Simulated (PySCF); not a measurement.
Gas-phase reaction: 2 (CH₃)₃Si + Si ⇌ 3 (CH₃)₂Si

Energies from PySCF (xtb for GFN2), thermal terms from the rigid-rotor harmonic-oscillator model, ideal gas at 1 bar. † marks an energy on the PBE0/def2-TZVP geometry and frequencies; other levels use their own. 6-31G* has spherical d functions here. Open shells (unrestricted): (CH₃)₃Si (multiplicity 2), Si (multiplicity 3, electronic degeneracy 9); the rest are closed-shell singlets. GFN2 has no spin-polarisation term. Spin-orbit splitting is ignored; it lowers the true energy and changes the entropy of Si. B3LYP is the form with VWN-RPA correlation. No R ln 2 is added for the mirror-image form of (CH₃)₂Si. (CH₃)₃Si, (CH₃)₂Si: computed as isolated molecules; such fragments, hydroxides, amides, oligomers or adducts are transient or little studied in the gas. The harmonic model lacks anharmonicity and excited electronic states, which grow with temperature; levels with a mode under 35 cm⁻¹ are left out. Internal rotation in (CH₃)₃Si, (CH₃)₂Si is treated as a harmonic vibration of one conformer, which makes the entropy rough.

ΔH° and ΔS° at 298 K: B3LYP/6-31G* -59 kJ, 53 J/K; B3LYP/def2-TZVP† -68 kJ, 48 J/K; BLYP/def2-TZVP† -85 kJ, 48 J/K; GFN2-xTB -264 kJ, 57 J/K.

Task: With the heat capacities included, give log10 K (1 bar) at 500, 1200, 1400, 1600, 1800 K from B3LYP/6-31G*, B3LYP/def2-TZVP†, BLYP/def2-TZVP†, GFN2-xTB.

Result: 
```
T (K)  B3LYP/6-31G*  B3LYP/def2-TZVP†  BLYP/def2-TZVP†  GFN2-xTB
-----  ------------  ----------------  ---------------  --------
500             9.0               9.6             11.4      30.6
1200            5.3               5.3              6.1      14.2
1400            4.9               4.9              5.5      12.5
1600            4.5               4.5              5.1      11.2
1800            4.3               4.2              4.8      10.2
```
